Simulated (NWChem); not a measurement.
|  | SMILES | formula | geometry optimised at |
|---|---|---|---|
| A | [SiH3][GaH][SiH3] | GaSi2H7 | B3LYP/6-31G* (spherical d) |
| B | F[Si](Cl)(Cl)[SeH] | SiHSeCl2F | B3LYP/6-31G* (spherical d) |
| C | C[O][SnH]([F])[F] | CH4F2OSn | PBE0/def2-SVP |
| D | [F][Mg][S]C | CH3FMgS | PBE0/def2-SVP |

**Question.** Rank by dipole moment, lowest first, as NWChem gives it at B97-2/def2-SVP; def2 core potentials past Kr. Flexible species stand in one conformer each, which need not be the lowest.

**Answer.** A (0.08 D), B (1.36 D), D (1.75 D), C (2.02 D)
